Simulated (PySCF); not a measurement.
Gas-phase reaction: 2 GaI + 3 H2 → 2 GaH3 + I2

Energies from PySCF, thermal terms from the rigid-rotor harmonic-oscillator model, ideal gas at 1 bar. † marks an energy on the PBE0/def2-TZVP geometry and frequencies; other levels use their own. CCSD(T) freezes the core. All species are closed-shell singlets. B3LYP is the form with VWN-RPA correlation. I: scalar-relativistic def2 core potential, no spin-orbit coupling. Ga: all electrons, no relativistic terms. GaH3: computed as isolated molecules; such fragments, hydroxides, amides, oligomers or adducts are transient or little studied in the gas. CCSD(T) isn't extrapolated to the basis-set limit; its ΔH°(298 K) is 247.3 kJ in def2-SVP and 242.7 kJ in def2-TZVPP. The harmonic model lacks anharmonicity and excited electronic states, which grow with temperature; levels with a mode under 35 cm⁻¹ are left out.

ΔH° and ΔS° at 298 K: B3LYP/def2-TZVP† 287 kJ, -214 J/K; BLYP/def2-TZVP† 315 kJ, -214 J/K; CCSD(T)/def2-TZVPP† 243 kJ, -214 J/K; M06-2X/def2-TZVP† 296 kJ, -214 J/K; PBE0/def2-TZVP 247 kJ, -214 J/K.

With the heat capacities included, give log10 K (1 bar) at 500, 600, 800, 1600, 2000 K from B3LYP/def2-TZVP†, BLYP/def2-TZVP†, CCSD(T)/def2-TZVPP†, M06-2X/def2-TZVP†, PBE0/def2-TZVP.


```
T (K)  B3LYP/def2-TZVP†  BLYP/def2-TZVP†  CCSD(T)/def2-TZVPP†  M06-2X/def2-TZVP†  PBE0/def2-TZVP
-----  ----------------  ---------------  -------------------  -----------------  --------------
500               -41.4            -44.3                -36.7              -42.2           -37.2
600               -36.5            -38.9                -32.6              -37.2           -33.0
800               -30.4            -32.2                -27.5              -30.9           -27.8
1600              -21.1            -22.0                -19.7              -21.4           -19.8
2000              -19.2            -19.9                -18.0              -19.4           -18.2
```
